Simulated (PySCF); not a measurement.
Gas-phase reaction: GaI3 + 2 GaH3 = 3 GaI + 3 H2

Method: PySCF energies plus ideal-gas RRHO corrections (1 bar). † marks an energy on the PBE0/def2-TZVP geometry and frequencies; other levels use their own. MP2 freezes the core. All species are closed-shell singlets. I: scalar-relativistic def2 core potential, no spin-orbit coupling. Ga: all electrons, no relativistic terms. GaH3: computed as isolated molecules; such fragments, hydroxides, amides, oligomers or adducts are transient or little studied in the gas. MP2 isn't extrapolated to the basis-set limit; its ΔH°(298 K) is 56.2 kJ in def2-SVP and 47.2 kJ in def2-TZVPP. The harmonic model lacks anharmonicity and excited electronic states, which grow with temperature; levels with a mode under 35 cm⁻¹ are left out. Soft modes under 120 cm⁻¹ make the harmonic entropy rough for GaI3.

| level | ΔE electronic, kJ | ΔH°(298 K), kJ | ΔS°(298 K), J/K | ΔG°(2500 K), kJ |
|---|---|---|---|---|
| BLYP/def2-TZVP† | -131 | -136 | 348 | -1004 |
| MP2/def2-SVP† | 62 | 56 | 348 | -812 |
| PBE/def2-SVP | -26 | -30 | 347 | -890 |
| PBE0/def2-SVP† | 22 | 17 | 348 | -851 |
| PBE0/def2-TZVP | 1 | -4 | 348 | -872 |
| ωB97X-V/def2-TZVP† | 44 | 38 | 348 | -830 |
ΔH° is lowest at BLYP/def2-TZVP† and highest at MP2/def2-SVP†. No reference value is set beside these.
